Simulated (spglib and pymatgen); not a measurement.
Consider the following.

```yaml
crystal:
  lattice:
    - [2.10220, -7.28073, 0.00000]
    - [2.10220, 7.28073, 0.00000]
    - [0.00000, 0.00000, 9.30071]
  atoms:
    - { symbol: La, position: [0.25022, 0.74978, 0.75000] }
    - { symbol: La, position: [0.74978, 0.25022, 0.25000] }
    - { symbol: Yb, position: [0.00000, 0.00000, 0.00000] }
    - { symbol: Yb, position: [0.00000, 0.00000, 0.50000] }
    - { symbol: Se, position: [0.10828, 0.89172, 0.25000] }
    - { symbol: Se, position: [0.89172, 0.10828, 0.75000] }
    - { symbol: Se, position: [0.63891, 0.36109, 0.57779] }
    - { symbol: Se, position: [0.36109, 0.63891, 0.42221] }
    - { symbol: Se, position: [0.36109, 0.63891, 0.07779] }
    - { symbol: Se, position: [0.63891, 0.36109, 0.92221] }
```

Question: Find the space group, the conventional cell and the occupied Wyckoff positions.

Answer: Orthorhombic, point group mmm, Pearson symbol oS20; the primitive cell holds 10 atoms. Sites, in one of the equivalent choices of origin:

Space group Cmcm (No. 63); a = 4.204 Å, b = 14.561 Å, c = 9.301 Å, α = 90.00°, β = 90.00°, γ = 90.00°

```csv
atom,site,symmetry,x,y,z
La,4c,m2m,0.0000,0.2502,0.7500
Yb,4a,2/m..,0.0000,0.0000,0.0000
Se,4c,m2m,0.0000,0.1083,0.2500
Se,8f,m..,0.0000,0.3611,0.0778
```

Structure: Materials Project mp-11784, relaxed with DFT. (spglib and pymatgen; tolerance 0.01 Å.)
